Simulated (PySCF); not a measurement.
Gas-phase reaction: CF₃ + F → CF₄

Computed with PySCF and rigid-rotor harmonic-oscillator thermochemistry at 1 bar. The comparison is the NASA 1993 polynomial table, which mixes measured and estimated data. † marks an energy on the PBE0/def2-TZVP geometry and frequencies. CCSD(T) freezes the core. Open shells (unrestricted): CF₃ (multiplicity 2), F (multiplicity 2, electronic degeneracy 6); the rest are closed-shell singlets. Spin-orbit splitting is ignored; it lowers the true energy and changes the entropy of F. B3LYP is the form with VWN-RPA correlation. CCSD(T) isn't extrapolated to the basis-set limit; its ΔH°(298 K) is -531.5 kJ in def2-SVP and -535.0 kJ in def2-TZVPP. The harmonic model lacks anharmonicity and excited electronic states, which grow with temperature; levels with a mode under 35 cm⁻¹ are left out. The table's entry may be an old estimate for CF₃ (not checked at source).

log10 K (1 bar standard state):

```json
[
 {"T (K)": "600", "table": "38.6", "B3LYP/def2-TZVP†": "36.4", "CCSD(T)/def2-SVP†": "37.7", "CCSD(T)/def2-TZVPP†": "38.0", "HF/def2-TZVP†": "23.6", "M06-2X/def2-TZVP†": "38.9"},
 {"T (K)": "1000", "table": "19.7", "B3LYP/def2-TZVP†": "18.4", "CCSD(T)/def2-SVP†": "19.1", "CCSD(T)/def2-TZVPP†": "19.3", "HF/def2-TZVP†": "10.6", "M06-2X/def2-TZVP†": "19.9"},
 {"T (K)": "1200", "table": "14.9", "B3LYP/def2-TZVP†": "13.9", "CCSD(T)/def2-SVP†": "14.5", "CCSD(T)/def2-TZVPP†": "14.6", "HF/def2-TZVP†": "7.4", "M06-2X/def2-TZVP†": "15.1"},
 {"T (K)": "1800", "table": "7.1", "B3LYP/def2-TZVP†": "6.4", "CCSD(T)/def2-SVP†": "6.8", "CCSD(T)/def2-TZVPP†": "6.9", "HF/def2-TZVP†": "2.1", "M06-2X/def2-TZVP†": "7.2"},
 {"T (K)": "2000", "table": "5.5", "B3LYP/def2-TZVP†": "4.9", "CCSD(T)/def2-SVP†": "5.2", "CCSD(T)/def2-TZVPP†": "5.3", "HF/def2-TZVP†": "1.0", "M06-2X/def2-TZVP†": "5.6"}
]
```
Ten kJ in ΔG° is worth 0.87 decades in K at 600 K and 0.26 at 2000 K.
